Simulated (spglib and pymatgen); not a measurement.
Space group P-62m (No. 189); a = b = 7.6740 Å, c = 3.7852 Å, α = β = 90.00°, γ = 120.00°

```tsv
atom	site	symmetry	x	y	z
Ho	3f	m2m	0.0000	0.5928	0.0000
In	3g	m2m	0.7391	0.7391	0.5000
Pd	2d	-6..	0.3333	0.6667	0.5000
Pd	1a	-62m	0.0000	0.0000	0.0000
```

How many optical modes are there at Γ, of which symmetry, and which show in IR and Raman spectra?

Point group -6m2, 9 atoms in the primitive cell, 27 modes. Γ = 2A1' + 2A2' + 7E' + A1'' + 4A2'' + 2E''. Acoustic: E' + A2''. IR active: 6E' + 3A2''. Raman active: 2A1' + 6E' + 2E''. Silent: 2A2' + A1''. (Labels as in phonopy's character tables, standard setting.)

Coordinates from mp-4299 of the Materials Project (computed, not measured). Worked out with spglib and pymatgen to 0.01 Å.
